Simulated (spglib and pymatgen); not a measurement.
Space group P4/nmm, origin choice 1 (No. 129); a = 4.5552 Å, b = 4.5552 Å, c = 8.3201 Å, α = 90.00°, β = 90.00°, γ = 90.00°

```
atom  site  symmetry       x       y       z
----  ----  --------  ------  ------  ------
La      2c       4mm  0.5000  0.0000  0.2409
Te      2c       4mm  0.0000  0.5000  0.3619
Cl      2a      -4m2  0.0000  0.0000  0.0000
```

Task: Generate every atomic position in the conventional cell.

Result: 6 atoms, in fractional coordinates:

| atom | x | y | z |
|---|---|---|---|
| La | 0.0000 | 0.5000 | 0.7591 |
| La | 0.5000 | 0.0000 | 0.2409 |
| Te | 0.0000 | 0.5000 | 0.3619 |
| Te | 0.5000 | 0.0000 | 0.6381 |
| Cl | 0.0000 | 0.0000 | 0.0000 |
| Cl | 0.5000 | 0.5000 | 0.0000 |

Structure: Materials Project mp-1018752, relaxed with DFT. Worked out with spglib and pymatgen to 0.01 Å.
